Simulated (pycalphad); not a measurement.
An equivalent pycalphad script:

```python
from pycalphad import Database, equilibrium, calculate, variables as v
import numpy as np
db = Database('COST507.tdb')
comps = ['MG', 'CU', 'ZN', 'VA']
phases = ['BCC_B2', 'CUMG2', 'CUZN_GAMMA', 'FCC_A1', 'HCP_A3', 'HCP_ZN', 'LAVES_C14', 'LAVES_C15', 'LAVES_C36', 'LIQUID', 'MG2ZN11', 'MG2ZN3', 'MG7ZN3', 'MGZN', 'MGZN2']
eq = equilibrium(db, comps, phases, {v.X('CU'): 0.0159, v.X('ZN'): 0.2246, v.T: np.arange(1050, 349, -20), v.P: 101325, v.N: 1}, output=['HM', 'SM'])
```

All values are pycalphad results on the COST 507 light-alloy database (1999) (1 atm), not direct measurements. These are 1990s assessments: newer ones move some temperatures and phases. Amounts are mole fractions of atoms.

Results at three of the temperatures:

```
T = 690.00 K, P = 101325 Pa, N = 1 mol of atoms
G = -33802 J/mol, H = 13133 J/mol, S = 68.02 J/(mol K)  (SER reference)
chemical potentials (J/mol): Mg -27570, Cu -70310, Zn -52290
phase             fraction      x(Mg)      x(Cu)      x(Zn)
LIQUID              0.9978     0.7590     0.0159     0.2250
HCP_A3              0.0022     0.9783   1.82e-05     0.0217
```

```
T = 450.00 K, P = 101325 Pa, N = 1 mol of atoms
G = -20991 J/mol, H = -751 J/mol, S = 44.98 J/(mol K)  (SER reference)
chemical potentials (J/mol): Mg -15586, Cu -64278, Zn -36206
phase             fraction      x(Mg)      x(Cu)      x(Zn)
HCP_A3              0.5465     0.9914   7.69e-09     0.0086
MGZN                0.4535     0.4800     0.0351     0.4849
```

```
T = 390.00 K, P = 101325 Pa, N = 1 mol of atoms
G = -18406 J/mol, H = -2367 J/mol, S = 41.13 J/(mol K)  (SER reference)
chemical potentials (J/mol): Mg -13082, Cu -60528, Zn -33426
phase             fraction      x(Mg)      x(Cu)      x(Zn)
HCP_A3              0.5423     0.9954   5.66e-10     0.0046
MGZN                0.4577     0.4800     0.0347     0.4853
```

Changes of the phase set, refined by bisection:

```csv
T (K),phases above,phases below
690.6,LIQUID,HCP_A3 + LIQUID
669.9,HCP_A3 + LIQUID,HCP_A3 + LAVES_C36 + LIQUID
641.1,HCP_A3 + LAVES_C36 + LIQUID,HCP_A3 + LIQUID + MGZN
628.9,HCP_A3 + LIQUID + MGZN,HCP_A3 + MGZN
```

Database names, with the compositions (at.%) that they take in these runs: LAVES_C36: Zn 53 Mg 34 Cu 13; MGZN: Zn 48 Mg 48 Cu 3. HCP_A3 is hcp.
